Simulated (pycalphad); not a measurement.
CALPHAD calculation (pycalphad, COST 507 light-alloy database (1999)), 1 atm. The data set is of 1999 and partly superseded. Amounts are mole fractions of atoms. Diffusion is slow at the low end, where real alloys seldom reach equilibrium.

Task: Give the equilibrium state of Cu-15.45Y (at.%) at 600 K.

Result: 
```
T = 600.00 K, P = 101325 Pa, N = 1 mol of atoms
G = -37197 J/mol, H = -5986 J/mol, S = 52.02 J/(mol K)  (SER reference)
chemical potentials (J/mol): Cu -23813, Y -110445
phase             fraction      x(Cu)       x(Y)
CU6Y                0.9802     0.8464     0.1536
CU4Y                0.0198     0.8000     0.2000
```

Task: Give the equilibrium state of Cu-15.45Y (at.%) at 1200 K.

Result: liquid, fraction 0.794, with 14.3 Y at.%; CU4Y, fraction 0.206, with 20.0 Y at.%.

Database names, with the compositions (at.%) that they take in these runs: CU4Y: Cu 80 Y 20; CU6Y: Cu 85 Y 15.
